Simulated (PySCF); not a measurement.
Gas-phase reaction: TaOF3 + 3 Cl2 = TaCl5 + ClO + 3 F

Computed with PySCF (xtb for GFN2) and rigid-rotor harmonic-oscillator thermochemistry at 1 bar. † marks an energy on the PBE0/def2-TZVP geometry and frequencies; other levels use their own. Open shells (unrestricted): ClO (multiplicity 2, electronic degeneracy 4), F (multiplicity 2, electronic degeneracy 6); the rest are closed-shell singlets. GFN2 has no spin-polarisation term. Spin-orbit splitting is ignored; it lowers the true energy and changes the entropy of ClO, F. B3LYP is the form with VWN-RPA correlation. Ta: scalar-relativistic def2 core potential, no spin-orbit coupling. TaOF3: computed as isolated molecules; such fragments, hydroxides, amides, oligomers or adducts are transient or little studied in the gas. The harmonic model lacks anharmonicity and excited electronic states, which grow with temperature; levels with a mode under 35 cm⁻¹ are left out. Soft modes under 120 cm⁻¹ make the harmonic entropy rough for TaCl5.

```tsv
level	ΔE electronic, kJ	ΔH°(298 K), kJ	ΔS°(298 K), J/K	ΔG°(1800 K), kJ
B3LYP/def2-TZVP†	922	917	119	667
BLYP/def2-TZVP†	986	982	119	731
GFN2-xTB	783	783	120	538
r2SCAN/def2-TZVP†	877	872	119	622
ωB97X-V/def2-TZVP†	912	907	119	657
```
ΔH° is lowest at GFN2-xTB and highest at BLYP/def2-TZVP†. No reference value is set beside these.
